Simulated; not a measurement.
Consider the energy of the reaction as written. Reaction: S (Fddd) + Mo (bcc) + 1/2 H2 (gas) → cell A. Negative: the products are lower in energy.

Cell A: a sheet of composition MoHS, 3 atoms, hexagonal cell of 2.98 Å (7.7 Å²), symmetry P3m1 within 0.02 Å, 2.7 Å thick under 16 Å of vacuum, in-plane vectors relaxed; planes from bottom to top: S | Mo | H, its two faces unlike (dipole correction applied); a model cell; partly filled levels (a metallic host or states in the gap) with PBE; spin state with PBE: no moments, k-point mesh 18×18×1.
```yaml
crystal:
  lattice:
    - [2.97925, 0.00000, 0.00000]
    - [-1.48963, 2.58011, 0.00000]
    - [0.00000, 0.00000, 18.69000]
  atoms:
    - { symbol: Mo, position: [0.00000, 0.00000, 0.51601] }
    - { symbol: S, position: [0.33333, 0.66667, 0.43004] }
    - { symbol: H, position: [0.33333, 0.66667, 0.57240] }
```

Reference: S (Fddd), 32 atoms in the cell, k-point mesh 4×4×4 on the run's own vectors. Conventional cell: a = 10.325 Å, b = 12.697 Å, c = 24.379 Å, α = 90.00°, β = 90.00°, γ = 90.00°.

Reference: Mo (bcc, Im-3m), 1 atom in the cell; spin state with PBE: run without spin, k-point mesh 26×26×26 on the run's own vectors. Conventional cell: a = b = c = 3.1308 Å, α = β = γ = 90.00°.

Reference: an isolated H2 molecule (singlet) in a box of 11 × 11 × 13 Å.

All numbers come from an electronic-structure code, plane waves with PAW, its PAW set soft_1, cutoff 420 eV, 500 eV for r2SCAN. The structures are at rest with PBE+D3(BJ); other levels are single points on them. Neutral cells; Fermi-Dirac smearing of at most 0.10 eV in the solids, energies taken to zero width. The lattices are those relaxed with PBE+D3(BJ), so at other levels the solids can be strained, which adds to the spread. Larger cells are relaxed from a start prepared with the learned potential CHGNet, on a coarser mesh till forces fall under 0.03 eV/Å, which some starts already meet. A dispersion term (D3(BJ), or D4 for r2SCAN) was computed beside these levels and is taken off wherever the name lacks it. Space groups of crystals are read within 0.01 Å. No zero-point or thermal terms. No structure search was made; lower ones may exist. No Hubbard U is applied. Cell A has symmetry P3m1 within 0.02 Å and got no random move, so less symmetric positions, which may lie lower, weren't tried.

Task: What value does PBE+D3(BJ) give?

Result: -0.13 eV, for S (Fddd) + Mo (bcc) + 1/2 H2 (gas) → cell A.

Task: What do the other levels give, and how wide is the spread?

Result: 
| Method | value (eV) | less PBE+D3(BJ) |
|---|---|---|
| PBE | -0.43 | -0.30 |
| r2SCAN | -0.41 | -0.28 |
| r2SCAN+D4 | -0.33 | -0.20 |

The levels shown span 0.30 eV, from PBE (-0.43) to PBE+D3(BJ) (-0.13).
